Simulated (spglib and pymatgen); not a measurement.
Simulated powder pattern, Cu Kα, λ = 1.54184 Å (kinematic, ideal powder, no thermal factors, no anomalous dispersion; the 14 strongest lines at most, above 1 %, up to 2θ = 90°):

| 2θ (°) | I/Imax (%) |
|---|---|
| 11.25 | 36 |
| 22.61 | 26 |
| 31.53 | 18 |
| 34.28 | 55 |
| 35.52 | 29 |
| 36.53 | 45 |
| 38.22 | 52 |
| 43.39 | 100 |
| 44.68 | 44 |
| 53.17 | 22 |
| 72.67 | 23 |
| 75.31 | 15 |
| 81.98 | 16 |
| 86.48 | 15 |

Q: Pick the candidate that matches the pattern.
(A) Fe(BW)2, Immm (No. 71), a = 3.1521 Å, b = 4.5628 Å, c = 7.0992 Å, α = β = γ = 90.00°
(B) B5Ir3W2, Imm2 (No. 44), a = 2.8845 Å, b = 15.7292 Å, c = 4.7092 Å, α = β = γ = 90.00°
(C) Co(BW)2, Immm (No. 71), a = 3.1706 Å, b = 4.5440 Å, c = 7.0701 Å, α = β = γ = 90.00°
(D) Ni(BW)2, Immm (No. 71), a = 3.1922 Å, b = 4.5474 Å, c = 7.0663 Å, α = β = γ = 90.00°

A: B, B5Ir3W2, Imm2 (No. 44), a = 2.8845 Å, b = 15.7292 Å, c = 4.7092 Å, α = β = γ = 90.00°

Other candidates: Co(BW)2, DFT-relaxed, Materials Project mp-7573; Fe(BW)2, DFT-relaxed, Materials Project mp-1068296; Ni(BW)2, DFT-relaxed, Materials Project mp-1070761.

Coordinates from mp-1228672 of the Materials Project (computed, not measured). Analysis: spglib and pymatgen, 0.01 Å.
